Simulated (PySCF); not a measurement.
A structure optimised at PBE0-D3(BJ)/def2-SVP, used in a PySCF frequency run:

```
B
O 1 1.3379
H 2 0.9621 1 113.28
O 1 1.3709 2 126.36 3 180.00
C 4 1.4448 1 95.56 2 180.00
H 5 1.1027 4 111.95 1 118.04
H 5 1.1027 6 109.89 4 -125.05
C 5 1.5413 6 115.18 7 -132.08
O 8 1.1960 5 133.01 6 64.77
```

### Question
Write its SMILES, formula and point group.

### Answer
O=C1COB1O, C₂H₃BO₃, Cs

### Question
What are its rotational constants (standard atomic weights)?

### Answer
5.9743, 3.4826, 2.2320 GHz
